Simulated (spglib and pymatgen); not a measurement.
Space group C2/m (No. 12); a = 17.702 Å, b = 4.094 Å, c = 8.634 Å, α = γ = 90.00°, β = 103.05°

```csv
atom,site,symmetry,x,y,z
Ba,4i,m,0.1351,0.0000,0.5693
Tb,4i,m,0.1639,0.0000,0.0817
Ag,4i,m,0.0163,0.5000,0.2086
S,4i,m,0.3254,0.0000,0.1303
S,4i,m,0.1759,0.5000,0.3020
S,2d,2/m,0.0000,0.5000,0.5000
S,2a,2/m,0.0000,0.0000,0.0000
```

Question: What layers does a cut along (011) meet, and what is the surface unit cell?

Answer: Surface mesh 9.555 Å × 17.702 Å, angle 101.8°, area 165.59 Å². The stacking repeats (up to a lateral shift) every 1.841 Å. Layers (atoms within 0.1 Å grouped), per mesh:

```tsv
layer	height (Å)	atoms	gap to next (Å)
1	0.02	Ag S	0.27
2	0.29	S	0.20
3	0.49	Tb Ba	0.28
4	0.77	S2	0.28
5	1.05	Ba Tb	0.20
6	1.25	S	0.27
7	1.52	S Ag	0.34
```

Structure: Materials Project mp-1095340, relaxed with DFT. Worked out with spglib and pymatgen to 0.01 Å.
